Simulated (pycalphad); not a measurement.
Computed with pycalphad from the COST 507 light-alloy database (1999), at 1 atm. These are 1990s assessments: newer ones move some temperatures and phases. The system is extrapolated from its subsystems; higher-order compounds may be missing. Kinetics are ignored, which matters at the lower temperatures.

Molar enthalpy of Ti-8.19Fe-7.28Mn (at.%) in equilibrium (SER reference):

```csv
T (K),H (kJ/mol),phases
2150,75.11,LIQUID
2075,71.63,LIQUID
2000,68.15,LIQUID
1925,64.67,LIQUID
1850,61.20,LIQUID
1775,57.77,LIQUID
1700,54.42,LIQUID
1625,47.89,LIQUID + BCC_A2
1550,41.07,BCC_A2 + LIQUID
1475,36.22,BCC_A2
1400,33.76,BCC_A2
1325,31.36,BCC_A2
1250,29.00,BCC_A2
1175,26.68,BCC_A2
1100,24.40,BCC_A2
1025,22.15,BCC_A2
950,19.93,BCC_A2
875,17.75,BCC_A2
800,15.53,BCC_A2 + HCP_A3
725,8.34,HCP_A3 + LAVES_C14 + FETI
650,5.95,HCP_A3 + LAVES_C14 + FETI
575,3.67,HCP_A3 + LAVES_C14 + FETI
500,1.48,HCP_A3 + LAVES_C14 + FETI
```

Cooling from 1700 K to 1475 K, across the freezing range, releases 18.2 kJ/mol, or 371 J/g. The slope is 45 J/(mol K) in the liquid and 33 J/(mol K) just below the solidus, where it includes any heat of precipitation. Liquidus 1679 K, solidus 1508 K. Changes were sought between steps of 75 K, so a narrower field can be missed.

Database names, with the compositions (at.%) that they take in these runs: LAVES_C14: Ti 35-41 Mn 30-40 Fe 25-29; FETI: Ti 50 Fe 50. BCC_A2 is bcc; HCP_A3 is hcp.
